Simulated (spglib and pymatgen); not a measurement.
Gd₂NiPtO₆: one structure

An unreduced description of a crystal follows.

```yaml
crystal:
  lattice:
    - [1.81014, -7.63319, -0.94587]
    - [2.86009, 1.56708, -7.04519]
    - [4.51982, -3.42538, 1.07296]
  atoms:
    - { symbol: Gd, position: [0.09331, 0.49483, 0.17263] }
    - { symbol: Gd, position: [0.59331, 0.99483, 0.31721] }
    - { symbol: Gd, position: [0.54819, 0.49905, 0.21775] }
    - { symbol: Gd, position: [0.04819, 0.99905, 0.36233] }
    - { symbol: Ni, position: [0.07075, 0.24694, 0.76748] }
    - { symbol: Ni, position: [0.57075, 0.74694, 0.76748] }
    - { symbol: O, position: [0.88368, 0.80893, 0.25483] }
    - { symbol: O, position: [0.88025, 0.19097, 0.26465] }
    - { symbol: O, position: [0.38368, 0.30893, 0.65427] }
    - { symbol: O, position: [0.95206, 0.49815, 0.93062] }
    - { symbol: O, position: [0.18944, 0.99573, 0.60434] }
    - { symbol: O, position: [0.38025, 0.69097, 0.65131] }
    - { symbol: O, position: [0.25782, 0.68495, 0.28013] }
    - { symbol: O, position: [0.75782, 0.18495, 0.88069] }
    - { symbol: O, position: [0.26125, 0.30291, 0.27031] }
    - { symbol: O, position: [0.68944, 0.49573, 0.69324] }
    - { symbol: O, position: [0.45206, 0.99815, 0.84172] }
    - { symbol: O, position: [0.76125, 0.80291, 0.88365] }
    - { symbol: Pt, position: [0.57075, 0.24694, 0.76748] }
    - { symbol: Pt, position: [0.07075, 0.74694, 0.76748] }
```

Question: What is the symmetry of this crystal? Give space group, standard cell and sites.

Answer: Monoclinic, point group 2/m, Pearson symbol mP20; the primitive cell holds 20 atoms. Sites, in one of the equivalent choices of origin:

Space group P2₁/c (No. 14); a = 5.397 Å, b = 5.772 Å, c = 9.442 Å, α = 90.00°, β = 124.69°, γ = 90.00°

```tsv
atom	site	symmetry	x	y	z
Gd	4e	1	0.7253	0.0723	0.2479
Ni	2d	-1	0.5000	0.0000	0.5000
Pt	2a	-1	0.0000	0.0000	0.0000
O	4e	1	0.1301	0.9556	0.2488
O	4e	1	0.2491	0.3003	0.0620
O	4e	1	0.3655	0.8067	0.0560
```

Coordinates from mp-1212708 of the Materials Project (computed, not measured). By spglib and pymatgen, symprec 0.01 Å.
